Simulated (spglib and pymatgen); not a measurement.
Space group Immm (No. 71); a = 4.406 Å, b = 9.573 Å, c = 12.972 Å, α = β = γ = 90.00°

```tsv
atom	site	symmetry	x	y	z
Tb	2c	mmm	0.0000	0.0000	0.5000
Tb	4i	mm2	0.0000	0.0000	0.2048
Ga	8l	m..	0.0000	0.2806	0.3577
Ga	8l	m..	0.0000	0.3684	0.1577
Ag	2b	mmm	0.5000	0.0000	0.0000
Ag	4g	m2m	0.0000	0.1892	0.0000
```

Task: Decompose the zone-centre vibrations into irreducible representations and say which are IR or Raman active.

Result: Point group mmm, 14 atoms in the primitive cell, 42 modes. Γ = 6Ag + 3B1g + 3B2g + 6B3g + 2Au + 8B1u + 8B2u + 6B3u. Acoustic: B1u + B2u + B3u. IR active: 7B1u + 7B2u + 5B3u. Raman active: 6Ag + 3B1g + 3B2g + 6B3g. Silent: 2Au. (Labels as in phonopy's character tables, standard setting.)

The structure is the DFT-relaxed one (GGA, GGA+U or r2SCAN) of Materials Project entry mp-1103538. Analysis: spglib and pymatgen, 0.01 Å.
